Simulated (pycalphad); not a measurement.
An equivalent pycalphad script:

```python
from pycalphad import Database, equilibrium, calculate, variables as v
import numpy as np
db = Database('COST507.tdb')
comps = ['AL', 'SN', 'ZN', 'VA']
phases = ['BCT_A5', 'FCC_A1', 'HCP_ZN', 'LIQUID']
eq = equilibrium(db, comps, phases, {v.X('SN'): 0.0021, v.X('ZN'): 0.0324, v.T: np.arange(1100, 349, -20), v.P: 101325, v.N: 1}, output=['HM', 'SM'])
```

Computed with pycalphad from the COST 507 light-alloy database (1999), at 1 atm. These are 1990s assessments: newer ones move some temperatures and phases. Amounts are mole fractions of atoms.

Results at three of the temperatures:

```
T = 900.00 K, P = 101325 Pa, N = 1 mol of atoms
G = -37065 J/mol, H = 18819 J/mol, S = 62.09 J/(mol K)  (SER reference)
chemical potentials (J/mol): Al -36059, Sn -81023, Zn -64217
phase             fraction      x(Al)      x(Sn)      x(Zn)
FCC_A1              0.8711     0.9727   0.000334     0.0270
LIQUID              0.1289     0.9171     0.0140     0.0689
```

```
T = 560.00 K, P = 101325 Pa, N = 1 mol of atoms
G = -18717 J/mol, H = 7295 J/mol, S = 46.45 J/(mol K)  (SER reference)
chemical potentials (J/mol): Al -18305, Sn -32605, Zn -30090
phase             fraction      x(Al)      x(Sn)      x(Zn)
FCC_A1              0.9977     0.9676   0.000109     0.0323
LIQUID              0.0023     0.0366     0.8670     0.0963
```

```
T = 520.00 K, P = 101325 Pa, N = 1 mol of atoms
G = -16899 J/mol, H = 6195 J/mol, S = 44.41 J/(mol K)  (SER reference)
chemical potentials (J/mol): Al -16548, Sn -29188, Zn -26553
phase             fraction      x(Al)      x(Sn)      x(Zn)
FCC_A1              0.9977     0.9677   5.55e-05     0.0323
LIQUID              0.0023     0.0228     0.8878     0.0894
```

Changes of the phase set, refined by bisection:

| T (°C) | phases above | phases below |
|---|---|---|
| 646.5 | liquid | fcc + liquid |
| 208.8 | fcc + liquid | bct (Sn) + fcc + liquid |
| 208.7 | bct (Sn) + fcc + liquid | bct (Sn) + fcc |
| 146.2 | bct (Sn) + fcc | bct (Sn) + fcc + hcp (Zn) |

FCC_A1 is fcc.
